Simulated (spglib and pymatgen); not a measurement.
**TmMg3 in P6₃/mmc**

Space group P6₃/mmc (No. 194); a = b = 6.606 Å, c = 5.140 Å, α = β = 90.00°, γ = 120.00°

```csv
atom,site,symmetry,x,y,z
Tm,2d,-6m2,0.6667,0.3333,0.2500
Mg,6h,mm2,0.1635,0.3270,0.2500
```

Q: Decompose the zone-centre vibrations into irreducible representations and say which are IR or Raman active.

A: Point group 6/mmm, 8 atoms in the primitive cell, 24 modes. Γ = A1g + A2g + 2B1g + E1g + 3E2g + 2A2u + B1u + B2u + 3E1u + E2u. Acoustic: A2u + E1u. IR active: A2u + 2E1u. Raman active: A1g + E1g + 3E2g. Silent: A2g + 2B1g + B1u + B2u + E2u. (Labels as in phonopy's character tables, standard setting.)

Structure: Materials Project mp-971920, relaxed with DFT. Analysis: spglib and pymatgen, 0.01 Å.
